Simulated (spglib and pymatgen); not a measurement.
HfBe₅ structure problem

Space group P6/mmm (No. 191); a = b = 4.5194 Å, c = 3.4397 Å, α = β = 90.00°, γ = 120.00°

| atom | site | symmetry | x | y | z |
|---|---|---|---|---|---|
| Hf | 1a | 6/mmm | 0.0000 | 0.0000 | 0.0000 |
| Be | 2c | -6m2 | 0.3333 | 0.6667 | 0.0000 |
| Be | 3g | mmm | 0.5000 | 0.5000 | 0.5000 |

**Question.** Which lines does a powder of this crystal give with neutron radiation (λ = 1.5401 Å)?

**Answer.** Simulated powder pattern, neutron, λ = 1.5401 Å (kinematic, ideal powder, no thermal factors, coherent scattering alone; the 30 strongest lines at most, above 1 %, up to 2θ = 90°):

```tsv
2θ (°)	d (Å)	I/Imax (%)	hkl
22.69	3.914	13	(1 0 -1 0)
34.68	2.584	11	(1 0 -1 1)
39.85	2.260	17	(1 1 -2 0)
46.34	1.957	30	(2 0 -2 0)
48.13	1.889	100	(1 1 -2 1)
53.20	1.720	32	(0002)
53.84	1.701	47	(2 0 -2 1)
58.56	1.575	4.7	(1 0 -1 2)
62.74	1.479	4.2	(2 1 -3 0)
68.48	1.369	14	(1 1 -2 2)
69.03	1.359	7.0	(2 1 -3 1)
72.35	1.305	6.7	(3 0 -3 0)
73.18	1.292	30	(2 0 -2 2)
78.29	1.220	49	(3 0 -3 1)
85.93	1.130	50	(2 2 -4 0)
86.73	1.122	5.7	(2 1 -3 2)
88.83	1.100	2.7	(1 0 -1 3)
```

Structure: Materials Project mp-2025, relaxed with DFT. By spglib and pymatgen, symprec 0.01 Å.
